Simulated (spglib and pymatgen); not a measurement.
Space group P2₁/c (No. 14); a = 10.4263 Å, b = 6.8839 Å, c = 10.6255 Å, α = γ = 90.00°, β = 102.77°

```tsv
atom	site	symmetry	x	y	z
Ge	4e	1	0.2504	0.0715	0.1416
Br	4e	1	0.4282	0.0671	0.3113
Br	4e	1	0.6984	0.0867	0.0295
Br	4e	1	0.1927	0.3852	0.0860
Br	4e	1	0.0776	0.9182	0.1989
```

Expand the sites to the full conventional cell.

20 atoms, in fractional coordinates:

| atom | x | y | z |
|---|---|---|---|
| Ge | 0.2504 | 0.0715 | 0.1416 |
| Ge | 0.2504 | 0.4285 | 0.6416 |
| Ge | 0.7496 | 0.5715 | 0.3584 |
| Ge | 0.7496 | 0.9285 | 0.8584 |
| Br | 0.4282 | 0.0671 | 0.3113 |
| Br | 0.4282 | 0.4329 | 0.8113 |
| Br | 0.5718 | 0.5671 | 0.1887 |
| Br | 0.5718 | 0.9329 | 0.6887 |
| Br | 0.3016 | 0.5867 | 0.4705 |
| Br | 0.3016 | 0.9133 | 0.9705 |
| Br | 0.6984 | 0.0867 | 0.0295 |
| Br | 0.6984 | 0.4133 | 0.5295 |
| Br | 0.1927 | 0.1148 | 0.5860 |
| Br | 0.1927 | 0.3852 | 0.0860 |
| Br | 0.8073 | 0.6148 | 0.9140 |
| Br | 0.8073 | 0.8852 | 0.4140 |
| Br | 0.0776 | 0.5818 | 0.6989 |
| Br | 0.0776 | 0.9182 | 0.1989 |
| Br | 0.9224 | 0.0818 | 0.8011 |
| Br | 0.9224 | 0.4182 | 0.3011 |

The structure is the DFT-relaxed one (GGA, GGA+U or r2SCAN) of Materials Project entry mp-567604. Worked out with spglib and pymatgen to 0.01 Å.
